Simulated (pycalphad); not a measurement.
# Effect of Ti content in Fe-Ti

CALPHAD calculation (pycalphad, COST 507 light-alloy database (1999)), 1 atm. The database dates from 1999; later assessments differ in places, in temperatures and in the compounds included. Amounts are mole fractions of atoms. Diffusion is slow at the low end, where real alloys seldom reach equilibrium.

```json
[
 {"alloy": "Fe-1.013Ti (wt.%)", "liquidus (°C)": "1521", "first solid": "bcc", "solidus (°C)": "1494", "phases at 677 °C": "bcc 1.00"},
 {"alloy": "Fe-2.038Ti (wt.%)", "liquidus (°C)": "1504", "first solid": "bcc", "solidus (°C)": "1457", "phases at 677 °C": "bcc 0.97, LAVES_C14 0.03"},
 {"alloy": "Fe-3.058Ti (wt.%)", "liquidus (°C)": "(withheld)", "first solid": "bcc", "solidus (°C)": "(withheld)", "phases at 677 °C": "(withheld)"},
 {"alloy": "Fe-4.091Ti (wt.%)", "liquidus (°C)": "1467", "first solid": "bcc", "solidus (°C)": "1396", "phases at 677 °C": "bcc 0.89, LAVES_C14 0.11"},
 {"alloy": "Fe-6.157Ti (wt.%)", "liquidus (°C)": "1428", "first solid": "bcc", "solidus (°C)": "1344", "phases at 677 °C": "bcc 0.81, LAVES_C14 0.19"},
 {"alloy": "Fe-8.237Ti (wt.%)", "liquidus (°C)": "1387", "first solid": "bcc", "solidus (°C)": "1299", "phases at 677 °C": "bcc 0.72, LAVES_C14 0.28"}
]
```

Task: Fill in the missing entries.

Result: 
- Fe-3.058Ti (wt.%), liquidus (°C): 1486
- Fe-3.058Ti (wt.%), solidus (°C): 1425
- Fe-3.058Ti (wt.%), phases at 677 °C: bcc 0.93, LAVES_C14 0.07

Database names, with the compositions (at.%) that they take in these runs: LAVES_C14: Fe 67-73 Ti 27-33.
